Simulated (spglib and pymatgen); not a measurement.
# KSrNb2O6F: a form to analyse

```yaml
crystal:
  lattice:
    - [-1.95694, 3.89222, 11.39414]
    - [1.95694, -3.89222, 11.39414]
    - [1.95694, 3.89222, -11.39414]
  atoms:
    - { symbol: K, position: [0.23580, 0.73580, 0.50000] }
    - { symbol: K, position: [0.76420, 0.26420, 0.50000] }
    - { symbol: Sr, position: [0.50000, 0.50000, 0.00000] }
    - { symbol: Sr, position: [0.00000, 0.50000, 0.50000] }
    - { symbol: Nb, position: [0.35490, 0.10760, 0.24730] }
    - { symbol: Nb, position: [0.64510, 0.89240, 0.75270] }
    - { symbol: Nb, position: [0.86030, 0.10760, 0.75270] }
    - { symbol: Nb, position: [0.13970, 0.89240, 0.24730] }
    - { symbol: O, position: [0.04100, 0.81400, 0.22700] }
    - { symbol: O, position: [0.95900, 0.18600, 0.77300] }
    - { symbol: O, position: [0.58700, 0.81400, 0.77300] }
    - { symbol: O, position: [0.41300, 0.18600, 0.22700] }
    - { symbol: O, position: [0.08010, 0.08010, 0.00000] }
    - { symbol: O, position: [0.91990, 0.91990, 0.00000] }
    - { symbol: O, position: [0.66650, 0.41480, 0.25170] }
    - { symbol: O, position: [0.33350, 0.58520, 0.74830] }
    - { symbol: O, position: [0.16310, 0.41480, 0.74830] }
    - { symbol: O, position: [0.83690, 0.58520, 0.25170] }
    - { symbol: O, position: [0.40900, 0.90900, 0.50000] }
    - { symbol: O, position: [0.59100, 0.09100, 0.50000] }
    - { symbol: F, position: [0.26710, 0.00000, 0.26710] }
    - { symbol: F, position: [0.73290, 0.00000, 0.73290] }
```

**Question.** Give the reciprocal lattice vectors (with 2π) and the volume of the Brillouin zone.

**Answer.** rows in 1/Å:
```
0.0000  0.8071  0.2757
1.6054  0.0000  0.2757
1.6054  0.8071  0.0000
```

Zone volume 0.7145 Å⁻³.

**Question.** How many irreducible k-points remain of a Γ-centred 10×10×10 mesh, with time reversal?

**Answer.** 171 of 1000.

**Question.** Which high-symmetry points and path would a band plot use?

**Answer.** Several could match; the one computed here: the path of Hinuma et al. (seekpath, lattice type oI1): Γ–X, X–F_2, Σ_0–Γ, Γ–Y_0, U_0–X, Γ–R, R–W, W–S, S–Γ, Γ–T, T–W.

| point | k1 | k2 | k3 |
|---|---|---|---|
| Γ | 0.0000 | 0.0000 | 0.0000 |
| X | 0.5000 | 0.5000 | -0.5000 |
| F_2 | 0.2574 | 0.7426 | -0.2574 |
| Σ_0 | -0.2574 | 0.2574 | 0.2574 |
| Y_0 | 0.2792 | -0.2792 | 0.2792 |
| U_0 | 0.7208 | 0.2792 | -0.2792 |
| R | 0.0000 | 0.5000 | 0.0000 |
| W | 0.2500 | 0.2500 | 0.2500 |
| S | 0.5000 | 0.0000 | 0.0000 |
| T | 0.0000 | 0.0000 | 0.5000 |

Structure: Materials Project mp-579086, relaxed with DFT. By spglib and pymatgen, symprec 0.01 Å.
